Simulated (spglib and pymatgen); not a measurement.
Space group Immm (No. 71); a = 5.026 Å, b = 8.489 Å, c = 8.654 Å, α = β = γ = 90.00°

```csv
atom,site,symmetry,x,y,z
Er,2a,mmm,0.0000,0.0000,0.0000
Ga,4g,m2m,0.0000,0.3335,0.0000
Ga,4i,mm2,0.0000,0.0000,0.3432
Ga,4j,mm2,0.5000,0.0000,0.1796
Fe,4h,m2m,0.5000,0.2438,0.0000
Fe,8k,-1,0.2500,0.2500,0.2500
```

Q: Compute the powder pattern for neutron radiation (λ = 1.5401 Å).

A: Simulated powder pattern, neutron, λ = 1.5401 Å (kinematic, ideal powder, no thermal factors, coherent scattering alone; the 30 strongest lines at most, above 1 %, up to 2θ = 90°):

| 2θ (°) | d (Å) | I/Imax (%) | hkl |
|---|---|---|---|
| 20.90 | 4.245 | 16 | (020) |
| 35.69 | 2.513 | 8.6 | (200) |
| 35.85 | 2.502 | 16 | (103) |
| 36.40 | 2.466 | 9.4 | (130) |
| 41.51 | 2.173 | 51 | (202) |
| 41.70 | 2.163 | 27 | (004) |
| 41.72 | 2.162 | 29 | (220) |
| 41.87 | 2.155 | 55 | (123) |
| 42.13 | 2.142 | 19 | (132) |
| 42.55 | 2.122 | 44 | (040) |
| 46.92 | 1.934 | 100 | (222) |
| 47.09 | 1.928 | 47 | (024) |
| 47.63 | 1.907 | 20 | (141) |
| 47.67 | 1.905 | 11 | (042) |
| 60.95 | 1.518 | 23 | (242) |
| 61.10 | 1.515 | 12 | (044) |
| 68.34 | 1.371 | 25 | (323) |
| 68.53 | 1.368 | 8.7 | (332) |
| 68.65 | 1.366 | 12 | (026) |
| 72.64 | 1.300 | 11 | (341) |
| 72.81 | 1.297 | 10 | (244) |
| 72.91 | 1.296 | 11 | (145) |
| 74.44 | 1.273 | 8.2 | (235) |
| 75.59 | 1.257 | 28 | (400) |
| 75.99 | 1.251 | 54 | (206) |
| 77.30 | 1.233 | 24 | (260) |
| 77.40 | 1.232 | 45 | (163) |
| 79.85 | 1.200 | 8.0 | (226) |
| 81.00 | 1.186 | 21 | (262) |
| 81.13 | 1.184 | 9.8 | (064) |

Structure: Materials Project mp-1104959, relaxed with DFT. (spglib and pymatgen; tolerance 0.01 Å.)
